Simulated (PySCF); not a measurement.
Gas-phase reaction: H3SiOCH3 + 5 C3H8 ⇌ vinylsilane + CH3CHO (ethanal) + 6 C2H6

Method: PySCF energies plus ideal-gas RRHO corrections (1 bar). † marks an energy on the PBE0/def2-TZVP geometry and frequencies; other levels use their own. MP2 freezes the core. 6-31G* has spherical d functions here. All species are closed-shell singlets. B3LYP is the form with VWN-RPA correlation. MP2 isn't extrapolated to the basis-set limit.

HF/def2-TZVP† gives ΔH°(298 K) = 154 kJ.

What do MP2/def2-SVP†, M06-2X/def2-TZVP†, B3LYP/6-31G* give?

MP2/def2-SVP†: 203 kJ; M06-2X/def2-TZVP†: 212 kJ; B3LYP/6-31G*: 164 kJ. For scale, ΔH°(298 K) is 154 kJ at this level, 198 kJ at ωB97M-V/def2-TZVP†, and runs from 110 to 363 kJ over the 20 levels computed.
